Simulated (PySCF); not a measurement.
Gas-phase reaction: 3 GeCl₄ + 2 Ge₂H₆ → 4 GeCl₃ + 3 GeH₄

Computed with PySCF and rigid-rotor harmonic-oscillator thermochemistry at 1 bar. † marks an energy on the PBE0/def2-TZVP geometry and frequencies. Open shells (unrestricted): GeCl₃ (multiplicity 2); the rest are closed-shell singlets. Ge: all electrons, no relativistic terms. GeCl₃: computed as isolated molecules; such fragments, hydroxides, amides, oligomers or adducts are transient or little studied in the gas.

PBE0/def2-QZVP† gives ΔH°(298 K) = 442 kJ.

### Question
What do ωB97M-V/def2-TZVP†, PBE/def2-TZVP†, r2SCAN/def2-TZVP† give?

### Answer
ωB97M-V/def2-TZVP†: 475 kJ; PBE/def2-TZVP†: 399 kJ; r2SCAN/def2-TZVP†: 434 kJ. For scale, ΔH°(298 K) is 442 kJ at this level, 475 kJ at ωB97M-V/def2-TZVP†, and runs from 323 to 545 kJ over the 18 levels computed.
